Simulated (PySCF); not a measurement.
Gas-phase reaction: C2F5 ⇌ 2 CF + 3 F

Method: PySCF energies plus ideal-gas RRHO corrections (1 bar). † marks an energy on the PBE0/def2-TZVP geometry and frequencies; other levels use their own. 6-31G* has spherical d functions here. Open shells (unrestricted): C2F5 (multiplicity 2), CF (multiplicity 2, electronic degeneracy 4), F (multiplicity 2, electronic degeneracy 6). Spin-orbit splitting is ignored; it lowers the true energy and changes the entropy of CF, F. B3LYP is the form with VWN-RPA correlation. C2F5: computed as isolated molecules; such fragments, hydroxides, amides, oligomers or adducts are transient or little studied in the gas. The harmonic model lacks anharmonicity and excited electronic states, which grow with temperature; levels with a mode under 35 cm⁻¹ are left out. Internal rotation in C2F5 is treated as a harmonic vibration of one conformer, which makes the entropy rough.

```csv
level,"ΔE electronic, kJ","ΔH°(298 K), kJ","ΔS°(298 K), J/K","ΔG°(2500 K), kJ"
B3LYP/6-31G*,1680,1648,564,235
BLYP/def2-TZVP†,1626,1594,567,172
HF/6-31G*,1170,1133,571,-309
M06-2X/def2-TZVP†,1682,1650,567,228
PBE/def2-SVP,1829,1799,564,390
PBE0/def2-QZVP†,1680,1649,567,227
PBE0/def2-TZVP,1682,1651,567,229
LDA/def2-TZVP†,2107,2075,567,653
ωB97X-V/def2-TZVP†,1670,1638,567,216
```
ΔH° is lowest at HF/6-31G* and highest at LDA/def2-TZVP†. No reference value is set beside these.
